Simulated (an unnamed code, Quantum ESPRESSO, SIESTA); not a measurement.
# One structure in several programs: Li₂Se (P1, 3 atoms in the cell)

Self-consistent single point.

```
Li2Se
1.0
    0.00000     3.00000     3.00000
    3.00000     0.00000     3.00000
    3.00000     3.00000     0.00000
Li Se
2 1
Direct
  0.25489   0.25246   0.24099
  0.74785   0.73969   0.75816
  0.99726   0.00785   0.00085
```

Shared settings, as the unnamed code writes them: kpoints.mp_grid.grid = 5 5 5; magnetization.spin_orbit = true; scf.occupations.method = fermi_dirac; scf.occupations.width = 0.02 eV. Potentials and cutoffs stand in the table.

```tsv
code	model	pressure (GPa)	largest force (eV/Å)	gap on the mesh (eV)	cutoff
unnamed code	PBE with spin-orbit coupling, default PAW files	0.17	0.161	3.076	default
SIESTA	GGA PBE with spin-orbit coupling, numerical atomic orbitals DZP, PseudoDojo PBE fully relativistic norm-conserving potentials (rewritten from UPF to PSML)	–	0.181	3.252	grid 400 Ry
Quantum ESPRESSO	PBE, spin-orbit coupling, PseudoDojo fully relativistic norm-conserving (PBE) pseudopotentials	0.20	0.162	3.075	90 Ry
```

Size of the force on each atom (eV/Å): Sizes of forces hide their directions.

```csv
code,Li1,Li2,Se3
unnamed code,0.100,0.155,0.161
SIESTA,0.117,0.176,0.181
Quantum ESPRESSO,0.100,0.156,0.162
```

A dash marks a value that a program does not give, or that is left out as unsure.

Gaps are read on the mesh.

The spread over the programs that give each value: pressure within 0.03 GPa; largest force within 0.020 eV/Å; gap on the mesh within 0.177 eV.

SIESTA uses small atom-centred bases, whose incompleteness enters pressures, forces and empty levels differently from a plane-wave cutoff. The unnamed code's pressure is given at a fixed set of plane waves, as the other plane-wave codes print theirs. In the gap, SIESTA (by 0.177) lies more than 0.12 eV from the median of the plane-wave programs.

The starting cell has typed, rounded lattice constants, without a prior relaxation at this level. Its atoms were displaced at random from the sites of space group no. 225.

Keys are those of the unnamed code.
